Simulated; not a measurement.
DFT, PBE, plane waves, the program's default PAW files: diamond-structure Si, atoms displaced (Si512), 512 atoms. Basis and mesh were picked for this test and aren't claimed converged.

Input for the program:
```yaml
crystal:
  lattice:
    - [21.724, 0.0, 0.0]
    - [0.0, 21.724, 0.0]
    - [0.0, 0.0, 21.724]
  atoms:
    - { symbol: Si, position: [0.00031, 0.002072, 0.999079] }
    - { symbol: Si, position: [0.063121, 0.064113, 0.063563] }
    - { symbol: Si, position: [0.002197, 0.123512, 0.126931] }
    - { symbol: Si, position: [0.061224, 0.187225, 0.187148] }
    - { symbol: Si, position: [0.126296, 0.001446, 0.126194] }
    - { symbol: Si, position: [0.189453, 0.05921, 0.18818] }
    - { symbol: Si, position: [0.124655, 0.123548, 0.999259] }
... (502 lines of coordinates left out) ...
    - { symbol: Si, position: [0.938309, 0.813088, 0.935839] }
    - { symbol: Si, position: [0.875329, 0.875547, 0.749904] }
    - { symbol: Si, position: [0.93804, 0.939681, 0.813158] }
kpoints:
  mp_grid: { grid: [1, 1, 1] }
hamiltonian:
  xc: pbe
  pseudopotentials: { kind: paw }
scf:
  occupations: { method: fixed }
  eigensolver: { mixed_precision: true }
output:
  forces: true
```

```bash
OMP_NUM_THREADS=32 DFT_TIMINGS=1 dft run --backend cuda --devices 1 --threads 32 --max-ram 600GiB --events-out run.ndjson --runs-dir run.runs --progress --plain run.yaml
```

The program reports k-points after symmetry: 1, bands at the start: 1536, electrons: 2048, plane waves at Γ: 200477, cutoff (eV): 420, FFT grid: 150×150×150, symmetry operations: 1.

Machine: one whole node with four NVIDIA GB200 cards and two Grace (Neoverse V2) sockets of 72 cores, of which 136 in all may be used; each card has its host threads on the socket beside it.

On 1 card, 32 host threads this takes 14 s. Times are medians of repeated runs, from launch to exit, start-up of the cards included. No other job ran on the node; its own services took about 4 cores, and under one core (or 1.5 %) of those that a run was pinned to. Processes are pinned to neighbouring cores unless said otherwise. The times hold for this build (release build for Arm (Neoverse V2), with CUDA, one process with threads). Scratch files lie in a memory file system.

Speed this job up; the result has to stay within 1.0 meV/atom in energy, 10 meV/Å in forces (largest component). Keep to the same cards.

This is not unique; one that fits is going from scf.eigensolver.mixed_precision = true, scf.eigensolver.real_solve = not set to scf.eigensolver.mixed_precision = false (default), scf.eigensolver.real_solve = false, one of the fastest of the measured ones that keep the result.

```diff
-  eigensolver: { mixed_precision: true }
+  eigensolver: { real_solve: false }
```

Time: 14 s to 3.3 s (4.1× as fast). The largest move is in band solves (diag): 12 s to 1.5 s. The band solves carry the change: the iterations make 42196 against 17844 applications of H to a band, at 0.28 against 0.085 ms of diag time each. As resolved by the program: band solver davidson against band_cg. These two results differ by: energy under 0.001 meV/atom, forces (largest component) 0.0070 meV/Å. Others tried: scf.eigensolver.real_solve = not set, scf.eigensolver.mixed_precision = false (default) (3.3 s); scf.eigensolver.real_solve = not set, scf.eigensolver.gamma_real = false, scf.eigensolver.mixed_precision = false (default) (3.8 s); scf.eigensolver.real_solve = not set, scf.eigensolver.kind = davidson, scf.eigensolver.mixed_precision = false (default) (8.8 s); scf.eigensolver.real_solve = not set, scf.eigensolver.kind = davidson, scf.eigensolver.mixed_precision = true (14 s).
